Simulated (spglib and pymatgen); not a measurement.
Space group Pbam (No. 55); a = 7.504 Å, b = 8.558 Å, c = 5.763 Å, α = β = γ = 90.00°

| atom | site | symmetry | x | y | z |
|---|---|---|---|---|---|
| Mn | 4f | ..2 | 0.0000 | 0.5000 | 0.2586 |
| Mn | 4h | ..m | 0.4068 | 0.3499 | 0.5000 |
| Bi | 4g | ..m | 0.1540 | 0.1659 | 0.0000 |
| O | 4g | ..m | 0.1556 | 0.4448 | 0.0000 |
| O | 4h | ..m | 0.1479 | 0.4299 | 0.5000 |
| O | 8i | 1 | 0.3896 | 0.2013 | 0.2533 |
| O | 4e | ..2 | 0.0000 | 0.0000 | 0.2836 |

Task: Do the factor-group analysis of the Γ-point phonons.

Result: Point group mmm, 32 atoms in the primitive cell, 96 modes. Γ = 13Ag + 13B1g + 11B2g + 11B3g + 9Au + 9B1u + 15B2u + 15B3u. Acoustic: B1u + B2u + B3u. IR active: 8B1u + 14B2u + 14B3u. Raman active: 13Ag + 13B1g + 11B2g + 11B3g. Silent: 9Au. (Labels as in phonopy's character tables, standard setting.)

Structure: Materials Project mp-504697, relaxed with DFT. Worked out with spglib and pymatgen to 0.01 Å.
